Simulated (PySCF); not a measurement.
Gas-phase reaction: 2 CH3GeH3 ⇌ Ge2H6 + 2 CH3

Method: PySCF energies plus ideal-gas RRHO corrections (1 bar). † marks an energy on the PBE0/def2-TZVP geometry and frequencies; other levels use their own. MP2 freezes the core. 6-31G* has spherical d functions here. Open shells (unrestricted): CH3 (multiplicity 2); the rest are closed-shell singlets. B3LYP is the form with VWN-RPA correlation. Ge: all electrons, no relativistic terms. MP2 isn't extrapolated to the basis-set limit; its ΔH°(298 K) is 372.6 kJ in def2-SVP and 385.1 kJ in def2-TZVPP. The harmonic model lacks anharmonicity and excited electronic states, which grow with temperature; levels with a mode under 35 cm⁻¹ are left out. Internal rotation in CH3GeH3, Ge2H6 is treated as a harmonic vibration of one conformer, which makes the entropy rough.

ΔH° and ΔS° at 298 K: B3LYP/6-31G* 346 kJ, 153 J/K; B3LYP/def2-TZVP† 339 kJ, 151 J/K; HF/6-31G* 230 kJ, 158 J/K; HF/def2-TZVP† 234 kJ, 151 J/K; MP2/def2-TZVPP† 385 kJ, 151 J/K; PBE/def2-SVP 372 kJ, 152 J/K.

### Question
With the heat capacities included, give log10 K (1 bar) at 800, 1000, 1400, 1600, 2500 K from B3LYP/6-31G*, B3LYP/def2-TZVP†, HF/6-31G*, HF/def2-TZVP†, MP2/def2-TZVPP†, PBE/def2-SVP.

### Answer
```csv
T (K),B3LYP/6-31G*,B3LYP/def2-TZVP†,HF/6-31G*,HF/def2-TZVP†,MP2/def2-TZVPP†,PBE/def2-SVP
800,-14.3,-14.0,-6.4,-7.1,-17.0,-16.1
1000,-9.7,-9.5,-3.3,-4.0,-11.9,-11.2
1400,-4.6,-4.5,0.2,-0.5,-6.2,-5.6
1600,-3.0,-2.9,1.3,0.5,-4.4,-3.9
2500,1.0,1.0,3.9,3.2,0.0,0.4
```
